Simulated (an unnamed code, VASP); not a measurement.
# TaSeO: VASP beside the unnamed code

Aim: how closely do two programs agree when they are given the same cell, functional and k mesh? Of the first pair: The structure shown is the start of the unnamed-code relaxation below; VASP solves that cell, so the two are compared at the walk's first step.

Program: the unnamed code. Level of theory: plane waves, with VASP 6.6.1 beside it; LDA. Results are calculated unless marked as measured.

## (1) Starting point

The cell holds 3 atoms: 1 Ta, 1 Se and 1 O. Its edges and angles: a = 3.128 Å, b = 3.128 Å, c = 29.650 Å, α = 90.0°, β = 90.0°, γ = 120.0°. Vacuum lies along c. The height across the vacuum is the one that the program set for its solve, not the one typed.

## (2) the unnamed code: relaxation, LDA

The unnamed code runs on its default PAW (the set named soft_2) files.

The two programs are compared at the cell with which this relaxation starts, whose forces are those of its first step.

input.yaml

```yaml
crystal:
  lattice:
    - [3.1282396573, -5.8e-09, 0.0]
    - [-1.5641198236, 2.7091350152, 0.0]
    - [0.0, 0.0, 19.21013172]
  atoms:
    - { symbol: Ta, position: [0.0, 0.0, 0.49517492] }
    - { symbol: Se, position: [0.6666666667, 0.3333333333, 0.5761285] }
    - { symbol: O, position: [0.3333333333, 0.6666666667, 0.4238715] }
  periodic: [true, true, false]
kpoints:
  mp_grid: { grid: [8, 8, 1] }
scf:
  occupations: { method: fermi_dirac, width: 0.05 }
hamiltonian:
  xc: lda
output:
  forces: true
  stress: true
relax:
  f_tol: 0.02
  max_steps: 50
  cell: {}
```

Launch:

```bash
$ dft run input.yaml --threads 1 --pin off --max-ram 4096MiB --backend cpu --events-out ev --progress --plain --runs-dir out
```

Numbers of over 12 decimals in the logs are rounded to 6 here.

Output:

```text
Warning: crystal.periodic: the lattice vector that does not repeat stood 0.000° off the slab's normal, 19.210 Å along it as the deck builds it. The run solves the slab on a vector along the normal, 29.650 Å long, with every atom where it was (on the deck's vector they left 16.29 Å outside them, and the widest stretch free of ions among them is 1.56 Å). A fractional position that the run reports is one of the run's ce [...]
crystal.periodic: the lattice vector that does not repeat stood 0.000° off the slab's normal, 19.210 Å along it as the deck builds it. The run solves the slab on a vector along the normal, 29.650 Å long, with every atom where it was (on the deck's vector they left 16.29 Å outside them, and the widest stretch free of ions among them is 1.56 Å). A fractional position that the run reports is one of the run's cell, which [...]
Engine: dft, aarch64-unknown-linux-gnu
Pseudopotentials: kind: paw
Pseudopotential: Ta, paw, valence charge 13, recommended cutoff 420 eV (normal), Ta.paw
Pseudopotential: Se, paw, valence charge 16, recommended cutoff 420 eV (normal), Se.paw
Pseudopotential: O, paw, valence charge 6, recommended cutoff 420 eV (normal), O.paw
Functional definition: SPW92
  exchange = slater_x
  correlation = pw_c
Crystal: 3 atoms, lattice volume = 251.276 Å³
Basis set: ecut = 420 eV, 4875 PW (Γ)
Bands: 22, of which v1, the nominal top of the filled ones, is band 18 counted from 1 (17 counted from 0)
Symmetry: 6 space group operations
Space group: P3m1 (ITA 156), of the structure as read, at distance tolerance 6.3e-5 Å
k-points: 10 of 64 (time reversal used)
Non-local potential: Ta, projectors of the file, l = 0: 3, l = 1: 2, l = 2: 2, l = 3: 1
Non-local potential: Se, projectors of the file, l = 0: 2, l = 1: 2, l = 2: 3, l = 3: 1
Non-local potential: O, projectors of the file, l = 0: 2, l = 1: 2, l = 2: 1
PAW form: soft (Blöchl's): semilocal exchange-correlation on the pseudo side does not see the compensation charge
PAW frozen core: Ta, regenerated for the run's functional, and the local potential with it (the file was generated under x = pbe(κ = 0.804, μ = 0.219515), c = pbe(β = 0.066725))
PAW frozen core: Se, regenerated for the run's functional, and the local potential with it (the file was generated under x = pbe(κ = 0.804, μ = 0.219515), c = pbe(β = 0.066725))
PAW frozen core: O, regenerated for the run's functional, and the local potential with it (the file was generated under x = pbe(κ = 0.804, μ = 0.219515), c = pbe(β = 0.066725))
PAW one-centre angular grid: Ta, 590 points (default); XC on 64 Gauss nodes
PAW one-centre angular grid: Se, 590 points (default); XC on 64 Gauss nodes
PAW one-centre angular grid: O, 110 points (default); XC on 64 Gauss nodes
[...]
preconditioner: auto → LDOS  [insulator: Δε(μ)=0.171 eV  Ē_g=10.198 eV  σ=0.050 eV  W_gap=0.56  n_scr=18 (ndim 8)  ℏωp=9.5 eV  f_vac=0.791  D(μ)=3.28/eV (n_scr^D=14)  ε∞_Penn≈1.9  β→1.0]
SCF iter   2: F=—  HF=-15622.904533 eV  |F-HF|=—  |Δ(HF+E_count)|=   5.44e-6  Δρ=2.12e-5  dr2=1.25e-6  ethr=5.83e-8  ⟨swp⟩=3.4  Hψ=460  notcnv=0
SCF iter   3: F=—  HF=-15622.904535 eV  |F-HF|=—  |Δ(HF+E_count)|=   1.55e-6  Δρ=1.01e-5  dr2=8.29e-7  ethr=4.60e-10  ⟨swp⟩=8.5  Hψ=1190  notcnv=0
SCF iter   4: F=-15622.904535 eV  HF=-15622.904535 eV  |F-HF|=1.18e-9  |Δ(HF+E_count)|=   9.76e-8  Δρ=2.65e-6  dr2=4.41e-8  ethr=4.60e-10  ⟨swp⟩=5.2  Hψ=1122  notcnv=0
SCF 5 converged in 4 iterations: F = -15622.904535 eV  dr2 = 4.41e-8
relax step   5: F+E_penalty+E_count = -15622.90453451 eV  Δ(F+E_penalty+E_count) = -2.508e-4 eV  max|allowed force component| = 8.562e-3 eV/Å  Δτ_max = 0.0021 Å  P = -0.025 N/m  Ω = 261.847 Å³  energy of the carried Pulay correction = -4.978e-3 eV  fix = [c, alpha, beta]  reactions: c -0.000 N/m  (4 SCF iters, dr2 threshold 1.61e-7 eV, accepted)
[...]
relax step   6: F+E_penalty+E_count = -15622.91037856 eV  Δ(F+E_penalty+E_count) = -5.844e-3 eV  max|allowed force component| = 8.523e-3 eV/Å  Δτ_max = 0.0000 Å  P = +0.080 N/m  Ω = 261.847 Å³  fix = [c, alpha, beta]  reactions: c +0.000 N/m  stress off target by 7.96e-2 N/m on what of the cell is left free  SCF on the basis re-selected at this cell (its energy is not comparable with the rows above)  (8 SCF iters)
[...]
relax step   7: F+E_penalty+E_count = -15622.91028843 eV  Δ(F+E_penalty+E_count) = +9.013e-5 eV  max|allowed force component| = 2.740e-3 eV/Å  Δτ_max = 0.0013 Å  P = +0.012 N/m  Ω = 262.131 Å³  energy of the carried Pulay correction = -1.244e-4 eV  fix = [c, alpha, beta]  reactions: c +0.000 N/m  (5 SCF iters, dr2 threshold 9.47e-9 eV, accepted)
[...]
relax step   8: F+E_penalty+E_count = -15622.91043586 eV  Δ(F+E_penalty+E_count) = -1.474e-4 eV  max|allowed force component| = 2.671e-3 eV/Å  Δτ_max = 0.0000 Å  P = +0.013 N/m  Ω = 262.131 Å³  fix = [c, alpha, beta]  reactions: c +0.000 N/m  stress off target by 1.28e-2 N/m on what of the cell is left free  SCF on the basis re-selected at this cell (its energy is not comparable with the rows above)  (6 SCF iters)
basis re-selected at this cell: Δ(F+E_penalty+E_count) = -1.474e-4 eV, ΔP = +0.001 N/m vs the last step (what re-selecting the basis moved, of the pressure what is left beyond the Pulay correction that the steps carried, after the strain that the cell walked since its last selection, with what the two solves' SCF thresholds leave and, on support functions, any second-order correction that the steps lacked; it is no m [...]
SCF converged after 6 iterations
Free energy (F): -15622.910436 eV
Harris-Foulkes:  -15622.910436 eV  (|F-HF|=3.64e-11)
Internal energy: -15622.885263 eV  (E = F + TS)
E sigma→0 (E₀):  -15622.897849 eV
Entropy (-TS):   -0.025173 eV (-8.391 meV/atom)
Fermi energy:    -4.767971 eV
--- Per-component energies (eV) ---
  E_band       = -1126.949726
  E_kinetic    = 661.771441
  E_local      = -79082.297498  (includes V_loc(G=0)·N_el)
  E_nonlocal   = -519.191376
  E_hartree    = 39075.211523
  E_xc         = -393.688462
  E_vxc        = -396.739169  (∫ρ·V_xc dr)
  E_paw        = -10122.732091  (= ΣΔE_a)
  E_vpaw       = 59.082154  (= ΣTr[D̂ρ^β])
  E_aug_tail   = 0.002070  (compensation charges beyond the density's cutoff)
  E_ewald      = 34755.465943
  E_core_change = 2.573187  (= ΣΔE_core)
  E_smearing   = -0.025173  (= −TS)
  E_closure    = 0.000000  (closes the sum)
  Σ components = -15622.910436   (vs F -15622.910436, Δ=0.00e0)
--- Forces (eV/Å), atoms counted from 1 ---
  atom   1  Ta    -0.00000000     0.00000000    -0.00266516
  atom   2  Se     0.00000000     0.00000000     0.00198680
  atom   3  O     -0.00000000     0.00000000     0.00069562
  max |Σ_I F_I| component: 1.73e-5 eV/Å
--- 2D stress c σ (N/m, compression-positive) ---
        0.012833       0.000000      -0.000000
        0.000000       0.012833      -0.000000
       -0.000000      -0.000000       0.000000
  P = ½ c Tr σ = 0.0128 N/m
--- Relaxed structure (6 steps of the walk, 6 accepted, 2 SCFs on fresh bases) ---
  F+E_penalty+E_count = -15622.91043586 eV   max|allowed force component| = 2.671e-3 eV/Å   (the final SCF, on the basis selected at the relaxed cell)
  cell:  # Å, volume = 262.1309 Å³
    - [3.195091, -5.939900774990824e-9, 0]
    - [-1.597546, 2.767030, 0]
    - [0, 0, 29.649754]
  atoms:
    - { symbol: Ta, position: [-8.308740976406264e-18, 0, 0.313987] }
    - { symbol: Se, position: [0.666667, 0.333333, 0.373227] }
    - { symbol: O, position: [0.333333, 0.666667, 0.281513] }
```

Elapsed: 30 s, on 1 thread of Arm Neoverse V2, shared host; peak memory 0.41 GiB.

## (3) VASP: single point, LDA, start cell, pair 1

The same cell, functional (in two slightly different forms), mesh and smearing now go to VASP, with its own data sets.

Lines of VASP's logs that name or quote its potential files are left out.

INCAR

```
SYSTEM = TaSeO
PREC = Accurate
ENCUT = 520
EDIFF = 1E-06
NELM = 120
ISMEAR = -1
SIGMA = 0.05
LREAL = .FALSE.
ALGO = Normal
GGA = CA
NBANDS = 17
LASPH = .TRUE.
LORBIT = 11
LWAVE = .FALSE.
LCHARG = .FALSE.
ISIF = 2
LDIPOL = .TRUE.
IDIPOL = 3
DIPOL = 0.5 0.5 0.323
LVHAR = .TRUE.
GGA_COMPAT = .FALSE.
NELMDL = -8
```

POSCAR

```
TaSeO
1.0
    3.1282400000      0.0000000000      0.0000000000
   -1.5641200000      2.7091350000      0.0000000000
    0.0000000000      0.0000000000     29.6497540000
Ta Se O
1 1 1
Direct
    0.0000000000      0.0000000000      0.3208247529
    0.6666666667      0.3333333333      0.3732747327
    0.3333333333      0.6666666667      0.2746271352
```

KPOINTS

```
Automatic mesh
0
Gamma
8 8 1
0 0 0
```

The projector-augmented-wave data sets are Ta_pv, Se and O (LDA family, release 64).

Launch:

```bash
$ mpirun -np 1 vasp_std
```

Output:

```text
[banner, memory and clock lines left out]
running    1 mpi-ranks, on    1 nodes
 distrk:  each k-point on    1 cores,    1 groups
 distr:  one band on    1 cores,    1 groups

 POSCAR found type information on POSCAR TaSeO
 POSCAR found :  3 types and       3 ions
 LDA part: xc-table for (Slater(with rela. corr.)+CA(PZ))
 , standard interpolation
 POSCAR, INCAR and KPOINTS ok, starting setup
 FFT: planning ... GRIDC
 FFT: planning ... GRID_SOFT
 FFT: planning ... GRID
 WAVECAR not read
 entering main loop
       N       E                     dE             d eps       ncg     rms          rms(c)
DAV:   1     0.156591694995E+03    0.15659E+03   -0.10218E+04   420   0.974E+02
DAV:   2    -0.811757326151E+01   -0.16471E+03   -0.16160E+03   484   0.211E+02
DAV:   3    -0.283186969618E+02   -0.20201E+02   -0.19855E+02   466   0.770E+01
DAV:   4    -0.286100017195E+02   -0.29130E+00   -0.29027E+00   462   0.109E+01
DAV:   5    -0.286137812027E+02   -0.37795E-02   -0.37746E-02   471   0.116E+00
DAV:   6    -0.286138818274E+02   -0.10062E-03   -0.10061E-03   463   0.178E-01
DAV:   7    -0.286138856868E+02   -0.38595E-05   -0.38592E-05   472   0.305E-02
DAV:   8    -0.286138857753E+02   -0.88486E-07   -0.88851E-07   446   0.537E-03    0.212E+01
DAV:   9    -0.264073138273E+02    0.22066E+01   -0.15487E+01   413   0.328E+01    0.114E+01
DAV:  10    -0.262347400007E+02    0.17257E+00   -0.19076E+01   453   0.207E+01    0.716E+00
DAV:  11    -0.256018022077E+02    0.63294E+00   -0.31528E+00   475   0.129E+01    0.856E-01
DAV:  12    -0.256187161374E+02   -0.16914E-01   -0.30500E-01   425   0.339E+00    0.688E-01
DAV:  13    -0.256157722742E+02    0.29439E-02   -0.13593E-02   455   0.761E-01    0.421E-01
DAV:  14    -0.256144006989E+02    0.13716E-02   -0.62244E-03   445   0.527E-01    0.142E-01
DAV:  15    -0.256145310543E+02   -0.13036E-03   -0.63228E-04   440   0.169E-01    0.507E-02
DAV:  16    -0.256146608036E+02   -0.12975E-03   -0.10838E-04   475   0.643E-02    0.259E-02
DAV:  17    -0.256149632557E+02   -0.30245E-03   -0.11298E-04   424   0.489E-02    0.154E-02
DAV:  18    -0.256151098713E+02   -0.14662E-03   -0.25695E-05   453   0.222E-02    0.152E-02
DAV:  19    -0.256153291148E+02   -0.21924E-03   -0.45987E-05   431   0.312E-02    0.776E-03
DAV:  20    -0.256153688546E+02   -0.39740E-04   -0.51939E-06   439   0.116E-02    0.501E-03
DAV:  21    -0.256154180791E+02   -0.49224E-04   -0.43825E-06   419   0.106E-02    0.306E-03
DAV:  22    -0.256154209811E+02   -0.29021E-05   -0.22357E-07   416   0.325E-03    0.191E-03
DAV:  23    -0.256154409891E+02   -0.20008E-04   -0.11210E-06   346   0.482E-03    0.220E-03
DAV:  24    -0.256154416047E+02   -0.61563E-06   -0.10550E-07   406   0.160E-03
   1 F= -.25615442E+02 E0= -.25607701E+02  d E =-.154815E-01
```

(Continued in part 2 of 2.)

[Lines on the potential files, build, host, timing and source positions are cut from VASP's logs without a mark.]

[Logs are printed without paths, hosts, clocks, repeated set-up lines and the standing remarks that a program may print on its own settings, such as how far it seeks lower states.]

[Hosts, paths, dates, database ids (printed as entryN), source tags and the programs' standing remarks are cut or masked in the printed files.]

[VASP runs that did not converge can be left out without a line of their own.]
